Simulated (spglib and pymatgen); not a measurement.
Space group P-3m1 (No. 164); a = b = 4.671 Å, c = 7.410 Å, α = β = 90.00°, γ = 120.00°

| atom | site | symmetry | x | y | z |
|---|---|---|---|---|---|
| Li | 2d | 3m. | 0.3333 | 0.6667 | 0.3523 |
| Li | 1b | -3m. | 0.0000 | 0.0000 | 0.5000 |
| Sm | 1a | -3m. | 0.0000 | 0.0000 | 0.0000 |
| Bi | 2d | 3m. | 0.6667 | 0.3333 | 0.2513 |

Task: What layers does a cut along (110) meet, and what is the surface unit cell?

Result: Surface mesh 7.410 Å × 8.090 Å, angle 90.0°, area 59.95 Å². The stacking repeats (up to a lateral shift) every 2.335 Å. Layers (atoms within 0.1 Å grouped), per mesh:

```tsv
layer	height (Å)	atoms	gap to next (Å)
1	0.00	Bi2 Li3 Sm	2.34
```

Coordinates from mp-1018780 of the Materials Project (computed, not measured). Analysis: spglib and pymatgen, 0.01 Å.
